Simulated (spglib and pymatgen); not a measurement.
## LaSe2 structure problem

The cell below is in an arbitrary setting: basis, origin, orientation and order of atoms are not standard.

```
CELL_PARAMETERS angstrom
      2.09638     8.52798    -3.78129
      0.83682     1.84827     9.41248
      4.43095     2.08811     7.09841
ATOMIC_POSITIONS crystal
  La 0.86262 0.88984 0.29826
  La 0.11718 0.58560 0.04908
  La 0.36262 0.33104 0.85706
  La 0.61718 0.14440 0.49028
  Se 0.11564 0.60464 0.67272
  Se 0.37400 0.79590 0.11798
  Se 0.36416 0.35316 0.19226
  Se 0.86416 0.87080 0.67462
  Se 0.60580 0.67954 0.22936
  Se 0.87400 0.44774 0.46614
  Se 0.10580 0.02770 0.88120
  Se 0.61564 0.12228 0.15508
```

Q: What is the symmetry of this crystal? Give space group, standard cell and sites.

A: Monoclinic, point group 2/m, Pearson symbol mP12; the primitive cell holds 12 atoms. Sites, in one of the equivalent choices of origin:

Space group P2₁/c (No. 14); a = 8.624 Å, b = 4.281 Å, c = 8.549 Å, α = γ = 90.00°, β = 90.20°

```tsv
atom	site	symmetry	x	y	z
La	4e	1	0.2767	0.2206	0.1273
Se	4e	1	0.0025	0.6741	0.1159
Se	4e	1	0.6340	0.2412	0.1257
```

Structure: Materials Project mp-570668, relaxed with DFT. Worked out with spglib and pymatgen to 0.01 Å.
